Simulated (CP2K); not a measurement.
CP2K 2026.2, DFT, PBE, Gaussian and plane waves, DZVP-MOLOPT bases, GTH-PBE potentials: fcc Al, atoms displaced (Al48), 48 atoms. Basis and mesh were picked for this test and aren't claimed converged.

```text
&GLOBAL
  PROJECT run
  RUN_TYPE ENERGY_FORCE
  PRINT_LEVEL LOW
  &TIMINGS
    THRESHOLD 0.005
  &END TIMINGS
&END GLOBAL
&FORCE_EVAL
  METHOD Quickstep
  &DFT
    BASIS_SET_FILE_NAME BASIS_MOLOPT
    POTENTIAL_FILE_NAME GTH_POTENTIALS
    &QS
      METHOD GPW
      EPS_DEFAULT 1.0E-12
    &END QS
    &MGRID
      CUTOFF 280
      REL_CUTOFF 50
    &END MGRID
    &XC
      &XC_FUNCTIONAL PBE
      &END XC_FUNCTIONAL
    &END XC
    &SCF
      SCF_GUESS ATOMIC
      EPS_SCF 1.0E-6
      MAX_SCF 150
      &DIAGONALIZATION
        ALGORITHM STANDARD
      &END DIAGONALIZATION
      &MIXING
        METHOD BROYDEN_MIXING
        ALPHA 0.15
        NBUFFER 8
      &END MIXING
      ADDED_MOS 17
      &SMEAR ON
        METHOD FERMI_DIRAC
        ELECTRONIC_TEMPERATURE [K] 1000
      &END SMEAR
    &END SCF
  &END DFT
  &SUBSYS
    &CELL
      A 8.10000000 0.00000000 0.00000000
      B 0.00000000 8.10000000 0.00000000
      C 0.00000000 0.00000000 12.15000000
    &END CELL
    &COORD
      SCALED
      Al 0.99954300 0.99933500 0.99704600
      Al 0.00303400 0.24178500 0.16976300
      Al 0.25466900 0.00562500 0.16746200
      Al 0.24835800 0.25090400 0.99749600
... (41 lines of coordinates left out) ...
      Al 0.50071500 0.75140500 0.83177200
      Al 0.74837500 0.50294700 0.83404800
      Al 0.74134100 0.75028000 0.66540100
    &END COORD
    &KIND Al
      ELEMENT Al
      BASIS_SET DZVP-MOLOPT-SR-GTH-q3
      POTENTIAL GTH-PBE-q3
    &END KIND
  &END SUBSYS
  &PRINT
    &FORCES ON
      NDIGITS 10
    &END FORCES
  &END PRINT
&END FORCE_EVAL
```

The program reports basis functions: 624.

Machine: one whole node, AMD EPYC (Zen 5), 96 cores on 1 socket, no SMT, 12 L3 cache groups; 94 cores' worth of CPU time may be used.

Each time is the median wall time of two to five repeats, run one at a time on the otherwise empty machine; start-up is included. Unless noted, each process is bound to its own block of adjacent cores. The times hold for this build (conda-forge: MPICH, OpenMP, OpenBLAS, FFTW, ScaLAPACK, ELPA, COSMA, DBCSR on BLAS). Scratch files lie in a memory file system.

Started as
```bash
OMP_NUM_THREADS=1 mpirun -np 24 cp2k.psmp -i run.inp
```
(24 ranks, SCF/DIAGONALIZATION/ALGORITHM = STANDARD) it takes 3.4 s and 17 SCF steps.

Predict the time once the run is changed to SCF/DIAGONALIZATION/ALGORITHM = OT.

About 11 s (2 runs within 1 %): 3.1× as long. Most of it follows the count of iterations, 17 against 68. Launch, exit and the like take 0.95 s of the 3.4 s. Change in the result: energy under 0.001 meV/atom, forces (largest component) 0.023 meV/Å.
